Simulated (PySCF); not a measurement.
PySCF input (BP86/def2-SVP):

```python
from pyscf import gto, dft

mol = gto.M(
    atom='''
    Al   -0.00000000   -0.00000000   -0.68384703
    F     0.00000000    0.00000000    0.98777904
    ''',
    basis='def2-svp',
    charge=0,
    spin=0,
    verbose=4,
)

mf = dft.RKS(mol, xc='bp86')
mf.grids.level = 3
mf.conv_tol = 1e-9
mf.max_cycle = 100
mf.max_memory = 1500
mf.kernel()
if not mf.converged:
    mf = mf.newton()
    mf.kernel(mf.make_rdm1())
mf.dip_moment()
```

From the last part of the output:

```
DIIS = <class 'pyscf.scf.diis.CDIIS'>
diis_start_cycle = 1
diis_space = 8
diis_damp = 0
SCF conv_tol = 1e-09
SCF conv_tol_grad = None
SCF max_cycles = 100
direct_scf = True
direct_scf_tol = 1e-13
XC library pyscf.dft.libxc version 7.1.2
    S. Lehtola, C. Steigemann, M. J. T. Oliveira, and M. A. L. Marques,  SoftwareX 7, 1–5 (2018)
XC functionals = bp86
    A. D. Becke,  Phys. Rev. A 38, 3098 (1988)
    J. P. Perdew,  Phys. Rev. B 33, 8822 (1986)
    J. P. Perdew,  Phys. Rev. B 34, 7406–7406 (1986)
radial grids:
    Treutler-Ahlrichs [JCP 102, 346 (1995); DOI:10.1063/1.469408] (M4) radial grids

becke partition: Becke, JCP 88, 2547 (1988); DOI:10.1063/1.454033
pruning grids: <function nwchem_prune>
grids dens level: 3
symmetrized grids: False
atomic radii adjust function: <function treutler_atomic_radii_adjust>
small_rho_cutoff = 0
Set gradient conv threshold to 3.16228e-05
Initial guess from minao.
tot grids = 33448
init E= -342.13723012086
  HOMO = -0.232523046140813  LUMO = -0.0789009264166454  gap/eV = 4.18027
cycle= 1 E= -342.09760740852  delta_E= 0.0396  |g|= 0.692  |ddm|= 1.13
  HOMO = -0.153496188164785  LUMO = -0.0400610820932306  gap/eV = 3.08673
cycle= 2 E= -340.312687385818  delta_E= 1.78  |g|= 3.05  |ddm|= 2.15
  HOMO = -0.225663446426422  LUMO = -0.0730115271732872  gap/eV = 4.15387
cycle= 3 E= -342.185524563989  delta_E= -1.87  |g|= 0.0939  |ddm|= 1.76
  HOMO = -0.230852259714222  LUMO = -0.0742889805690298  gap/eV = 4.26030
cycle= 4 E= -342.186558161074  delta_E= -0.00103  |g|= 0.0446  |ddm|= 0.127
  HOMO = -0.227746217593689  LUMO = -0.0727901097680806  gap/eV = 4.21657
cycle= 5 E= -342.187102946344  delta_E= -0.000545  |g|= 0.00683  |ddm|= 0.049
  HOMO = -0.228094270121216  LUMO = -0.0729238542781132  gap/eV = 4.22240
cycle= 6 E= -342.187111712923  delta_E= -8.77e-06  |g|= 0.000867  |ddm|= 0.00489
  HOMO = -0.228133967616737  LUMO = -0.0729503182106294  gap/eV = 4.22276
cycle= 7 E= -342.187111844608  delta_E= -1.32e-07  |g|= 0.000103  |ddm|= 0.000583
  HOMO = -0.22811691780571  LUMO = -0.0729363490855901  gap/eV = 4.22268
cycle= 8 E= -342.187111847028  delta_E= -2.42e-09  |g|= 1.04e-05  |ddm|= 0.000132
  HOMO = -0.228116066410227  LUMO = -0.0729356106632228  gap/eV = 4.22268
cycle= 9 E= -342.187111847053  delta_E= -2.48e-11  |g|= 1.44e-06  |ddm|= 1e-05
  HOMO = -0.228115963408134  LUMO = -0.0729355105621179  gap/eV = 4.22268
Extra cycle  E= -342.187111847051  delta_E= 1.71e-12  |g|= 3.38e-06  |ddm|= 3.13e-06
converged SCF energy = -342.187111847051
Dipole moment(X, Y, Z, Debye):  0.00000,  0.00000, -0.95162
```
